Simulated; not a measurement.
# Mg on Au(100): change of the work function, part 2 of 5

Aim: the work function of Au(100) at several coverages of Mg (hollow site), and the dipole that each adsorbate carries.

Plane-wave DFT, r2SCAN, built-in PAW (the session's first sound run).

So far, work function, upper face (eV): step 2 (the clean slab) 5.06.

## 3. Adsorbate added, k-mesh 5×5×1, coverage 0.25 ML

System of this step: Mg/Au(100). The cell holds 17 atoms: 16 Au and 1 Mg. Cell: a = 5.770 Å, b = 5.770 Å, c = 26.283 Å, α = 90.0°, β = 90.0°, γ = 90.0°. Vacuum lies along c.

The clean slab as it ended is repeated in the plane and the adsorbate is set on one face; the cell's size fixes the coverage, and the k-mesh shrinks with it to keep the sampling density about even. Adsorbate and upper layers relax, since the dipole depends on the height.

Input file input.yaml:

```yaml
crystal:
  lattice:
    - [5.7699913344, 0.0, 0.0]
    - [0.0, 5.7699913344, 0.0]
    - [0.0, 0.0, 26.2826106496]
  atoms:
    - { symbol: Au, position: [0.25, 0.25, 0.3424317363] }
    - { symbol: Au, position: [0.0, 0.0, 0.4200495965] }
    - { symbol: Au, position: [0.25, 0.25, 0.4997991098] }
    - { symbol: Au, position: [0.0, 0.0, 0.5786907528] }
    - { symbol: Au, position: [0.25, 0.75, 0.3424317363] }
    - { symbol: Au, position: [0.0, 0.5, 0.4200495965] }
    - { symbol: Au, position: [0.25, 0.75, 0.4997991098] }
    - { symbol: Au, position: [0.0, 0.5, 0.5786907528] }
    - { symbol: Au, position: [0.75, 0.25, 0.3424317363] }
    - { symbol: Au, position: [0.5, 0.0, 0.4200495965] }
    - { symbol: Au, position: [0.75, 0.25, 0.4997991098] }
    - { symbol: Au, position: [0.5, 0.0, 0.5786907528] }
    - { symbol: Au, position: [0.75, 0.75, 0.3424317363] }
    - { symbol: Au, position: [0.5, 0.5, 0.4200495965] }
    - { symbol: Au, position: [0.75, 0.75, 0.4997991098] }
    - { symbol: Au, position: [0.5, 0.5, 0.5786907528] }
    - { symbol: Mg, position: [0.25, 0.25, 0.6575682637] }
kpoints:
  mp_grid: { grid: [5, 5, 1] }
hamiltonian:
  xc: r2scan
scf:
  occupations: { method: fermi_dirac, width: 0.1 }
  convergence: { dr2_threshold: 1.0e-08 }
efield:
  axis: 3
  dipole_correction: true
  ramp_position: 0.97
  ramp_width: 0.06
relax:
  f_tol: 0.02
  max_steps: 60
  constraints: [{ sites: [0, 1, 4, 5, 8, 9, 12, 13] }]
output:
  bader: true
  dos: { projected: true, e_range: [-8, 4] }
  write_potential: true
  write_density: true
  volumetric_format: npy
  elf: true
```

The run is started by

```
$ dft run input.yaml --threads 4 --pin off --max-ram 12288MiB --backend cpu --events-out ev --progress --plain --runs-dir out
```

Numbers of over 12 decimals in the logs are rounded to 6 here.

The program printed:

```text
[...]
Crystal: 17 atoms, lattice volume = 875.022 Å³
Basis set: ecut = 500 eV, 22275 PW (Γ), exchange–correlation on 180×180×768 points (64 copies of the dense FFT grid, shifted against one another)
Bands: 189, of which v1, the nominal top of the filled ones, is band 157 counted from 1 (156 counted from 0)
Symmetry: 8 space group operations
[...]
k-points: 6 of 25
[...]
SCF iter   1: F=—  HF=-212538.722879 eV  |F-HF|=—  |Δ(HF+E_count)|=         —  Δρ=8.46e-3  dr2=1.92e0  dr2_τ=6.21e-2  ethr=1.77e-3  p=0.268 e·Å  D=5.55e-2 V/Å  ΔV_dip=-1.46 eV  dr2_dipole=6.60e-1  V_vac-E_F(+/−)=3.35/4.81 eV  ⟨swp⟩=7.3  Hψ=4671  notcnv=0  defer=50
[...]
SCF iter  11: F=-212538.656841 eV  HF=-212538.656841 eV  |F-HF|=3.93e-9  |Δ(HF+E_count)|=   1.37e-8  Δρ=7.67e-7  dr2=6.29e-9  dr2_τ=6.39e-10  ethr=3.18e-12  p=0.318 e·Å  D=6.57e-2 V/Å  ΔV_dip=-1.73 eV  dr2_dipole=4.68e-10  V_vac-E_F(+/−)=3.34/5.07 eV  ⟨swp⟩=17.7  Hψ=10022  notcnv=0
SCF 1 converged in 11 iterations: F = -212538.656841 eV  dr2 = 6.29e-9
[...]
relax step   1: F+E_penalty+E_count = -212538.65684069 eV  Δ(F+E_penalty+E_count) = +0.000e0 eV  max|allowed force component| = 1.303e0 eV/Å  Δτ_max = 0.0000 Å  (11 SCF iters, accepted)
[...]
SCF iter  11: F=-212538.953090 eV  HF=-212538.953090 eV  |F-HF|=3.87e-9  |Δ(HF+E_count)|=   2.06e-8  Δρ=3.88e-7  dr2=1.61e-9  dr2_τ=1.89e-10  ethr=3.18e-12  p=0.343 e·Å  D=7.09e-2 V/Å  ΔV_dip=-1.86 eV  dr2_dipole=9.79e-12  V_vac-E_F(+/−)=3.20/5.07 eV  ⟨swp⟩=16.8  Hψ=8806  notcnv=0
SCF 2 converged in 11 iterations: F = -212538.953090 eV  dr2 = 1.61e-9
[...]
relax step   2: F+E_penalty+E_count = -212538.95309045 eV  Δ(F+E_penalty+E_count) = -2.962e-1 eV  max|allowed force component| = 8.248e-1 eV/Å  Δτ_max = 0.1917 Å  (11 SCF iters, accepted)
SCF iter   1: F=—  HF=-212538.528206 eV  |F-HF|=—  |Δ(HF+E_count)|=         —  Δρ=1.89e-3  dr2=4.19e-2  dr2_τ=7.61e-1  ethr=2.44e-4  p=0.343 e·Å  D=7.09e-2 V/Å  ΔV_dip=-1.86 eV  dr2_dipole=1.35e-3  V_vac-E_F(+/−)=3.20/5.06 eV  ⟨swp⟩=7.5  Hψ=4090  notcnv=0  defer=87
[...]
SCF iter  10: F=-212539.039765 eV  HF=-212539.039765 eV  |F-HF|=8.93e-9  |Δ(HF+E_count)|=   6.92e-8  Δρ=5.68e-7  dr2=8.13e-9  dr2_τ=3.85e-10  ethr=3.18e-12  p=0.343 e·Å  D=7.09e-2 V/Å  ΔV_dip=-1.86 eV  dr2_dipole=5.04e-10  V_vac-E_F(+/−)=3.20/5.07 eV  ⟨swp⟩=14.8  Hψ=9041  notcnv=0
SCF 3 converged in 10 iterations: F = -212539.039765 eV  dr2 = 8.13e-9
[...]
relax step   3: F+E_penalty+E_count = -212539.03976483 eV  Δ(F+E_penalty+E_count) = -8.667e-2 eV  max|allowed force component| = 1.425e-1 eV/Å  Δτ_max = 0.1949 Å  (10 SCF iters, accepted)
[...]
relax step   4: F+E_penalty+E_count = -212539.04940510 eV  Δ(F+E_penalty+E_count) = -9.640e-3 eV  max|allowed force component| = 6.053e-2 eV/Å  Δτ_max = 0.0435 Å  (10 SCF iters, accepted)
SCF iter   1: F=—  HF=-212539.001609 eV  |F-HF|=—  |Δ(HF+E_count)|=         —  Δρ=3.05e-4  dr2=1.98e-3  dr2_τ=9.98e-2  ethr=1.02e-5  p=0.340 e·Å  D=7.03e-2 V/Å  ΔV_dip=-1.85 eV  dr2_dipole=4.22e-4  V_vac-E_F(+/−)=3.22/5.07 eV  ⟨swp⟩=3.0  Hψ=2459  notcnv=0  defer=102
[...]
SCF iter   9: F=-212539.050295 eV  HF=-212539.050295 eV  |F-HF|=2.07e-9  |Δ(HF+E_count)|=   1.24e-8  Δρ=3.31e-7  dr2=1.76e-9  dr2_τ=1.74e-10  ethr=3.18e-12  p=0.340 e·Å  D=7.04e-2 V/Å  ΔV_dip=-1.85 eV  dr2_dipole=1.01e-10  V_vac-E_F(+/−)=3.22/5.07 eV  ⟨swp⟩=13.8  Hψ=8114  notcnv=0
SCF 5 converged in 9 iterations: F = -212539.050295 eV  dr2 = 1.76e-9
relax step   5: F+E_penalty+E_count = -212539.05029484 eV  Δ(F+E_penalty+E_count) = -8.897e-4 eV  max|allowed force component| = 1.190e-2 eV/Å  Δτ_max = 0.0134 Å  (9 SCF iters, accepted)
NSCF: frozen V_eff on 6 k-points
[...]
SCF iter   2: F=-212539.050295 eV  HF=-212539.050295 eV  |F-HF|=4.37e-10  |Δ(HF+E_count)|=   1.92e-9  Δρ=3.33e-7  dr2=2.22e-9  dr2_τ=1.26e-10  ethr=1.00e-12  p=0.340 e·Å  D=7.04e-2 V/Å  ΔV_dip=-1.85 eV  dr2_dipole=2.74e-11  V_vac-E_F(+/−)=3.22/5.07 eV  ⟨swp⟩=9.2  Hψ=6979  notcnv=0
SCF 6 converged in 2 iterations: F = -212539.050295 eV  dr2 = 2.22e-9
[...]
SCF converged after 2 iterations
Free energy (F): -212539.050295 eV
[...]
Internal energy: -212538.839935 eV  (E = F + TS)
E sigma→0 (E₀):  -212538.945115 eV
Entropy (-TS):   -0.210360 eV (-12.374 meV/atom)
Fermi energy:    3.757624 eV
Dipole field:    D = 0.070367 V/Å  (p = 0.340274 e·Å, saw-weighted, corrected)
Work function:   Φ+ = 3.2185 eV   Φ− = 5.0680 eV
[...]
--- Forces (eV/Å), atoms counted from 1 ---
  atom   1  Au    -0.00000000     0.00000000    -0.15548499
  atom   2  Au    -0.00779545    -0.00779545     0.15797438
  atom   3  Au    -0.00000000     0.00000000     0.01189359
  atom   4  Au     0.00165818     0.00165818     0.00004892
  atom   5  Au     0.00000000     0.00000000    -0.14659782
  atom   6  Au    -0.00779545     0.00779545     0.15797438
  atom   7  Au    -0.00000000     0.00000000    -0.00256325
  atom   8  Au     0.00165818    -0.00165818     0.00004892
  atom   9  Au    -0.00000000     0.00000000    -0.14659782
  atom  10  Au     0.00779545    -0.00779545     0.15797438
  atom  11  Au     0.00000000     0.00000000    -0.00256325
  atom  12  Au    -0.00165818     0.00165818     0.00004892
  atom  13  Au    -0.00000000     0.00000000    -0.18261088
  atom  14  Au     0.00779545     0.00779545     0.15797438
  atom  15  Au     0.00000000     0.00000000    -0.00254070
  atom  16  Au    -0.00165818    -0.00165818     0.00004892
  atom  17  Mg    -0.00000000     0.00000000    -0.00502293
  max |Σ_I F_I| component: 5.15e-6 eV/Å
--- Band table (eV; the first three rows and the last of 6) ---
  k-point 0: bands = [... 153 lower, 3.4536, 3.4536, 3.6030, 3.6085, 3.7480, 3.9564, 3.9564, 4.3968, ... 28 higher]
  k-point 1: bands = [... 153 lower, 2.7051, 3.4376, 3.7134, 3.7890, 4.0499, 4.3682, 4.7841, 5.0698, ... 28 higher]
  k-point 2: bands = [... 153 lower, 2.3532, 3.6068, 4.1346, 4.2167, 4.5566, 4.6498, 4.8761, 5.0724, ... 28 higher]
  k-point 5: bands = [... 153 lower, 1.8842, 1.9024, 2.5938, 2.6533, 3.4071, 3.4607, 4.2801, 4.6061, ... 28 higher]
--- Relaxed structure (5 steps of the walk, 5 accepted, 0 SCFs on fresh bases) ---
  F+E_penalty+E_count = -212539.05029484 eV   max|allowed force component| = 1.190e-2 eV/Å
  atoms:
    - { symbol: Au, position: [0.250000, 0.250000, 0.342432] }
    - { symbol: Au, position: [0.0, 0.0, 0.420050] }
    - { symbol: Au, position: [0.250000, 0.250000, 0.499549] }
    - { symbol: Au, position: [-0.00633474, -0.00633474, 0.581449] }
    - { symbol: Au, position: [0.250000, 0.750000, 0.342432] }
    - { symbol: Au, position: [0.0, 0.500000, 0.420050] }
    - { symbol: Au, position: [0.250000, 0.750000, 0.499827] }
    - { symbol: Au, position: [-0.00633474, 0.506335, 0.581449] }
    - { symbol: Au, position: [0.750000, 0.250000, 0.342432] }
    - { symbol: Au, position: [0.500000, 0.0, 0.420050] }
    - { symbol: Au, position: [0.750000, 0.250000, 0.499827] }
    - { symbol: Au, position: [0.506335, -0.00633474, 0.581449] }
    - { symbol: Au, position: [0.750000, 0.750000, 0.342432] }
    - { symbol: Au, position: [0.500000, 0.500000, 0.420050] }
    - { symbol: Au, position: [0.750000, 0.750000, 0.499613] }
    - { symbol: Au, position: [0.506335, 0.506335, 0.581449] }
    - { symbol: Mg, position: [0.250000, 0.250000, 0.641711] }
--- Bader charges: 17 sites ---
  site symbol  charge [e]  shift [e]
     0     Au     -0.0469     0.0000
     1     Au      0.0445     0.0000
     2     Au      0.0146     0.0000
     3     Au     -0.3505     0.0002
     4     Au     -0.0405     0.0000
     5     Au      0.0445     0.0000
     6     Au      0.0098     0.0000
     7     Au     -0.3505     0.0002
     8     Au     -0.0405     0.0000
     9     Au      0.0445     0.0000
    10     Au      0.0098     0.0000
    11     Au     -0.3505     0.0002
    12     Au     -0.0401     0.0000
    13     Au      0.0445     0.0000
    14     Au     -0.0197     0.0000
    15     Au     -0.3505     0.0002
    16     Mg      1.3776     0.0010
  estimated error of the sums over rays = 2.6e-4 e
```

The job ended after 6.1 min (4 threads of Arm Neoverse V2, shared host; peak memory 5.8 GiB).

The steps of the relaxation:

```
step  energy less that of the first step (eV)  largest force component (eV/Å)
   1                                   0.0000                          1.3029
   2                                  -0.2962                          0.8248
   3                                  -0.3829                          0.1425
   4                                  -0.3926                          0.0605
   5                                  -0.3935                          0.0119
```

Forces are held to the 8 operations that the run works with; a distortion that breaks them can't arise in this run.

The atoms that moved most (Å):

```
atom      dx      dy      dz  length
Mg17   0.000   0.000  -0.417   0.417
Au16   0.037   0.037   0.072   0.089
Au12   0.037  -0.037   0.072   0.089
 Au8  -0.037   0.037   0.072   0.089
 Au4  -0.037  -0.037   0.072   0.089
 Au3   0.000   0.000  -0.007   0.007
```

The relaxed structure:

```
Au Mg
1.0
     5.76999    0.00000    0.00000
     0.00000    5.76999    0.00000
     0.00000    0.00000   26.28261
Au Mg
16 1
Cartesian
  1.4425 1.4425 9.0000
  0.0000 0.0000 11.0400
  1.4425 1.4425 13.1295
  -0.0366 -0.0366 15.2820
  1.4425 4.3275 9.0000
  0.0000 2.8850 11.0400
  1.4425 4.3275 13.1367
  -0.0366 2.9215 15.2820
  4.3275 1.4425 9.0000
  2.8850 0.0000 11.0400
  4.3275 1.4425 13.1367
  2.9215 -0.0366 15.2820
  4.3275 4.3275 9.0000
  2.8850 2.8850 11.0400
  4.3275 4.3275 13.1311
  2.9215 2.9215 15.2820
  1.4425 1.4425 16.8659
```

This step gave:

```yaml
energy_at_zero_smearing: -212538.9451 eV
work_function_upper_face: 3.219 eV
work_function_lower_face: 5.068 eV
dipole_along_the_normal: 0.3403 e·Å
step_between_the_vacuum_levels: -1.849 eV
```

Running mean over 2.04 Å of the planar mean; the ramp of the sawtooth is left out. Table of electron's electrostatic potential energy less the Fermi level by z:

```
z (Å)  electron's electrostatic potential energy less the Fermi level (eV)
  3.5                                                                 5.07
  4.0                                                                 5.07
  4.5                                                                 5.07
  5.0                                                                 5.07
  5.5                                                                 5.06
  6.0                                                                 5.03
  6.5                                                                 4.92
  7.0                                                                 4.43
  7.5                                                                 2.32
  8.0                                                                -1.89
  8.5                                                                -5.98
  9.0                                                                -7.84
  9.5                                                                -8.26
 10.0                                                                -8.41
 10.5                                                                -8.50
 11.0                                                                -8.51
 11.5                                                                -8.28
 12.0                                                                -8.09
 12.5                                                                -8.16
 13.0                                                                -8.37
 13.5                                                                -8.10
 14.0                                                                -7.64
 14.5                                                                -7.66
 15.0                                                                -8.12
 15.5                                                                -8.05
 16.0                                                                -6.11
 16.5                                                                -2.52
 17.0                                                                0.490
 17.5                                                                 1.56
 18.0                                                                 2.34
 18.5                                                                 2.90
 19.0                                                                 3.10
 19.5                                                                 3.18
 20.0                                                                 3.20
 20.5                                                                 3.21
 21.0                                                                 3.22
 21.5                                                                 3.22
 22.0                                                                 3.22
 22.5                                                                 3.22
 23.0                                                                 3.22
```

The density of states has structure finer than the step of the table below, so its rows give means over 0.25 eV, whole bins alone (the curve runs from -8 to 1.98 eV). Peaks (eV: height): -5.650: 70.4, -5.530: 72.3, -4.900: 58.1, -4.630: 56.5, -4.480: 82.7, -4.300: 59.9, -4.180: 72.5.

Table of density of states by energy, zero at the Fermi level; means over each step:

energy (eV), density of states (states/eV a cell) and a bar:
```
    -7.75        3.9 #
    -7.50        3.6 #
    -7.25        4.4 #
    -7.00       14.4 ########
    -6.75       12.3 #######
    -6.50       28.3 ##################
    -6.25       27.0 #################
    -6.00       30.3 ###################
    -5.75       22.3 #############
    -5.50       32.4 ####################
    -5.25       30.7 ###################
    -5.00       31.2 ####################
    -4.75       31.5 ####################
    -4.50       46.8 ##############################
    -4.25       37.5 ########################
    -4.00       30.0 ###################
    -3.75       37.6 ########################
    -3.50       37.8 ########################
    -3.25       37.8 ########################
    -3.00       39.5 #########################
    -2.75       41.3 ##########################
    -2.50       36.1 #######################
    -2.25       34.5 ######################
    -2.00       17.9 ###########
    -1.75       10.0 #####
    -1.50        5.9 ##
    -1.25        3.3 #
    -1.00        4.8 ##
    -0.75        3.8 #
    -0.50        3.5 #
    -0.25        6.1 ###
     0.00        6.5 ###
     0.25        6.7 ###
     0.50        4.1 #
     0.75        3.2 #
     1.00        6.2 ###
     1.25        7.2 ###
     1.50        2.3 
     1.75        5.5 ##
```

Projected DOS per atom over height of the atomic layer and energy from the Fermi level. Layers: Au4 Au4 Au4 Au4 Mg from below.

Values in states/eV, 22 rows by 5 columns, each cell a mean:
```
0.20 0.26 0.28 0.26 0.24
0.19 0.17 0.14 0.23 0.33
0.19 0.18 0.19 0.19 0.41
0.22 0.24 0.19 0.21 0.26
0.32 0.28 0.37 0.30 0.28
0.20 0.20 0.17 0.21 0.26
0.29 0.24 0.22 0.24 0.28
0.37 0.26 0.24 0.24 0.17
1.00 0.84 0.78 0.53 0.19
2.62 2.65 2.14 1.20 0.13
3.18 2.18 2.04 2.20 0.10
2.88 1.31 2.46 2.88 0.14
2.80 1.56 1.78 3.10 0.15
2.40 1.43 1.56 2.74 0.11
2.23 2.72 2.63 2.75 0.15
1.54 1.98 2.11 2.24 0.12
1.49 1.64 1.58 2.07 0.08
1.12 2.04 1.66 1.43 0.05
1.06 2.51 2.30 1.16 0.10
0.35 1.18 1.20 0.60 0.09
0.14 0.37 0.31 0.22 0.05
0.11 0.24 0.20 0.18 0.04
```
Columns: height of the atomic layer (Å) from 9 to 16.9 (not evenly spaced); rows upwards: energy from the Fermi level (eV) from -7.96 to 1.95.

ELF in the ca plane at fractional y = 0.250, with atoms of Au and Mg within 0.2 Å of it. It is the smooth field of the valence electrons, not physical close to the nuclei.

Ten even steps from '0' (0.00) to '9' (0.73), each cell a mean:
```
23333222222223332222233344443211000000000000
35665322222245654222222222211000000000000000
57887531112367876321111110000000000000000000
57998631112468987421111000000000000000000000
57887531112367876321111111000000000000000000
35665322222245654222222222211000000000000000
23333222222223332222233444443321000000000000
23332222222222222222334444456543100000000000
34444322222234443222334211136765310000000000
46776422112356775322231244105886421000000000
57897631112468986421110444403897531000000000
57897631112468986421110444403897531000000000
46776422112356775322231244105886421000000000
34443322222234443222334210136765310000000000
23332222222222222222334444466543100000000000
```
Columns run along c (16.0 Å, from fractional 0.31 to 0.92 of the cell), rows up along a (5.8 Å). Atoms in or near the plane, at fractional coordinates: Au at (0.34, 0.25), Au at (0.50, 0.25), Au at (0.34, 0.75), Au at (0.50, 0.75), Mg at (0.64, 0.25).

Valence density in the ca plane at fractional y = 0.250, with atoms of Au and Mg within 0.2 Å of it. It is the smooth field of the valence electrons, not physical close to the nuclei.

Values in units of 1e0 e/Å³, 8 rows by 16 columns, each cell a mean:
```
0.6 1.0 0.2 0.2 0.5 1.2 0.2 0.2 0.1 0.0 0.0 0.0 0.0 0.0 0.0 0.0
4.3 7.2 0.3 0.1 2.8 8.4 0.6 0.1 0.0 0.0 0.0 0.0 0.0 0.0 0.0 0.0
3.1 5.3 0.3 0.1 2.1 6.2 0.5 0.1 0.1 0.0 0.0 0.0 0.0 0.0 0.0 0.0
0.3 0.5 0.2 0.2 0.3 0.5 0.2 0.2 0.1 0.0 0.0 0.0 0.0 0.0 0.0 0.0
0.6 1.0 0.2 0.2 0.5 1.1 0.2 0.2 0.2 0.1 0.0 0.0 0.0 0.0 0.0 0.0
4.3 7.3 0.3 0.1 2.9 8.4 0.6 0.1 4.7 6.2 0.0 0.0 0.0 0.0 0.0 0.0
3.1 5.3 0.3 0.1 2.1 6.1 0.4 0.1 2.6 3.3 0.0 0.0 0.0 0.0 0.0 0.0
0.3 0.5 0.2 0.2 0.3 0.5 0.2 0.2 0.2 0.1 0.0 0.0 0.0 0.0 0.0 0.0
```
Columns run along c (16.0 Å, from fractional 0.31 to 0.92 of the cell), rows up along a (5.8 Å). Atoms in or near the plane, at fractional coordinates: Au at (0.34, 0.25), Au at (0.50, 0.25), Au at (0.34, 0.75), Au at (0.50, 0.75), Mg at (0.64, 0.25).

Electrostatic potential energy in the ca plane at fractional y = 0.250, with atoms of Au and Mg within 0.2 Å of it. With pseudopotentials it is smooth inside the atoms' cores, unlike the true potential.

Values in eV, 8 rows by 16 columns, each cell a mean:
```
 -2  -8   5   5   0 -10   5   6   7   7   7   7   7   8   8   8
-28 -39   2   6 -21 -43  -2   7   8   8   8   8   8   8   8   8
-23 -34   3   6 -16 -38   0   7   8   8   8   7   7   8   8   8
  3   0   5   4   3  -1   5   5   7   6   7   7   7   8   8   8
 -2  -7   5   5   0  -9   5   5   0  -2   5   7   7   7   8   8
-28 -39   2   6 -21 -43  -2   5 -24 -29   2   6   7   7   8   8
-23 -34   3   6 -16 -38   0   5 -17 -22   3   7   7   7   8   8
  2   0   5   4   3  -1   6   5   3   2   5   7   7   8   8   8
```
Columns run along c (16.0 Å, from fractional 0.31 to 0.92 of the cell; values clipped at the 3rd and 97th percentile), rows up along a (5.8 Å). Atoms in or near the plane, at fractional coordinates: Au at (0.34, 0.25), Au at (0.50, 0.25), Au at (0.34, 0.75), Au at (0.50, 0.75), Mg at (0.64, 0.25).

The relaxation took 5 steps and lowered the energy by 0.39 eV; the largest force on the free atoms ends at 0.012 eV/Å.

By hand: a sheet of dipoles makes a step −p/(ε₀A) in the electron's potential. With e/ε₀ = 180.95 V·Å, p = 0.3403 e·Å and A = 33.29 Å², that is −180.95 × (0.3403) / 33.29 = -1.849 eV, and the two vacuum levels of the run differ by -1.849 eV.

The covered face has 3.22 eV, -1.84 eV against the clean one; the bare back face has moved by +0.03 eV, a measure of how thin the slab is.

[end of part 2 of 5]

[Logs are printed without paths, hosts, clocks, repeated set-up lines and the standing remarks that a program may print on its own settings, such as how far it seeks lower states.]

[Hosts, paths, dates, database ids (printed as entryN), source tags and the programs' standing remarks are cut or masked in the printed files.]

[Maps of the electrostatic potential energy from the program leave out the sawtooth potential of an applied field or a dipole correction, so their vacuum need not be flat; planar profiles and work functions include it.]

[The density of states shown here was stored with 400 of the rows of the run's finer table, so its peaks can read low, often by over a quarter, or be missed, and its means over a window can be off by a tenth or more.]
